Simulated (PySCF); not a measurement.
Gas-phase reaction: Si(NH₂)₄ + H + 3 SiH ⇌ 4 H₂SiNH

Method: PySCF energies plus ideal-gas RRHO corrections (1 bar). † marks an energy on the PBE0/def2-TZVP geometry and frequencies; other levels use their own. 6-31G* has spherical d functions here. Open shells (unrestricted): H (multiplicity 2), SiH (multiplicity 2, electronic degeneracy 4); the rest are closed-shell singlets. Spin-orbit splitting is ignored; it lowers the true energy and changes the entropy of SiH. B3LYP is the form with VWN-RPA correlation. Si(NH₂)₄, H₂SiNH: computed as isolated molecules; such fragments, hydroxides, amides, oligomers or adducts are transient or little studied in the gas. The harmonic model lacks anharmonicity and excited electronic states, which grow with temperature; levels with a mode under 35 cm⁻¹ are left out. Internal rotation in Si(NH₂)₄ is treated as a harmonic vibration of one conformer, which makes the entropy rough.

ΔH° and ΔS° at 298 K: B3LYP/6-31G* -291 kJ, -63 J/K; BLYP/def2-TZVP† -368 kJ, -63 J/K; HF/6-31G* 24 kJ, -63 J/K; PBE/def2-TZVP† -335 kJ, -63 J/K; PBE0/def2-SVP† -236 kJ, -63 J/K.

### Question
With the heat capacities included, give log10 K (1 bar) at 800, 1000, 1400, 2000, 2500 K from B3LYP/6-31G*, BLYP/def2-TZVP†, HF/6-31G*, PBE/def2-TZVP†, PBE0/def2-SVP†.

### Answer
| T (K) | B3LYP/6-31G* | BLYP/def2-TZVP† | HF/6-31G* | PBE/def2-TZVP† | PBE0/def2-SVP† |
|---|---|---|---|---|---|
| 800 | 15.1 | 20.1 | -5.5 | 18.0 | 11.5 |
| 1000 | 11.2 | 15.2 | -5.3 | 13.5 | 8.3 |
| 1400 | 6.6 | 9.5 | -5.2 | 8.3 | 4.6 |
| 2000 | 3.2 | 5.2 | -5.1 | 4.3 | 1.8 |
| 2500 | 1.6 | 3.2 | -5.1 | 2.5 | 0.5 |
